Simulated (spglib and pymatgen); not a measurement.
Space group Immm (No. 71); a = 4.288 Å, b = 5.066 Å, c = 9.023 Å, α = 90.00°, β = 90.00°, γ = 90.00°

```tsv
atom	site	symmetry	x	y	z
Sm	4j	mm2	0.0000	0.5000	0.1913
Ga	2a	mmm	0.0000	0.0000	0.0000
Co	4h	m2m	0.0000	0.2343	0.5000
```

Task: List the spots of the zero-order Laue zone for the beam along [010].

Result: one of each Friedel pair, out to 0.81 1/Å (kinematic intensities, thin crystal, no double diffraction; above 0.5 % of the strongest):

```csv
hkl,g (1/Å),d (Å),I (%)
101,0.258,3.873,0.9
1 0 -1,0.258,3.873,0.9
103,0.406,2.462,51
1 0 -3,0.406,2.462,51
004,0.443,2.256,27
200,0.466,2.144,100
105,0.601,1.663,10.0
1 0 -5,0.601,1.663,10.0
204,0.643,1.554,14
2 0 -4,0.643,1.554,14
006,0.665,1.504,31
303,0.775,1.291,15
3 0 -3,0.775,1.291,15
107,0.810,1.234,6.5
1 0 -7,0.810,1.234,6.5
```

Coordinates from mp-1207243 of the Materials Project (computed, not measured). Analysis: spglib and pymatgen, 0.01 Å.
